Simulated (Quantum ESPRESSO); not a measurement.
Ba₂LuNbO₆, space group Fm-3m (No. 225):

```
Ba2LuNbO6
1.0
    0.00000     4.20116     4.20116
    4.20116     0.00000     4.20116
    4.20116     4.20116     0.00000
Ba Lu Nb O
2 1 1 6
Direct
  0.75000   0.75000   0.75000
  0.25000   0.25000   0.25000
  0.50000   0.50000   0.50000
  0.00000   0.00000   0.00000
  0.75976   0.24024   0.75976
  0.24024   0.75976   0.24024
  0.75976   0.24024   0.24024
  0.24024   0.75976   0.75976
  0.75976   0.75976   0.24024
  0.24024   0.24024   0.75976
```
Geometry: a computed entry of the Materials Project; it was not checked against measured cells. It is Ba2LuNbO6 in Fm-3m; whether this form has been observed was not checked. Stability against distortions was not tested. Forces on the atoms reach 1.10 eV/Å at this level. The run has no spin polarisation.

| site | Wyckoff letter | site symmetry |
|---|---|---|
| Ba | c | -43m |
| Lu | b | m-3m |
| Nb | a | m-3m |
| O | e | 4mm |

Cores are frozen. Against all-electron runs on small test molecules, this scheme's |Vzz| missed by −2 to +6 % on O.

Task: Where does symmetry force the field gradient to vanish or to be axial, and what does a PBE PAW density (pw.x of a modified build of Quantum ESPRESSO, JTH datasets) with the all-electron reconstruction of Petrilli and co-workers give?

Result: 
```
site                                by symmetry  Vzz (a.u.)   η_Q
----  -----------------------------------------  ----------  ----
Ba                        vanishes (cubic site)           0     –
Lu                        vanishes (cubic site)           0     –
Nb                        vanishes (cubic site)           0     –
O     axial, η = 0 (an axis of order 3 or more)      -0.060  0.00
```
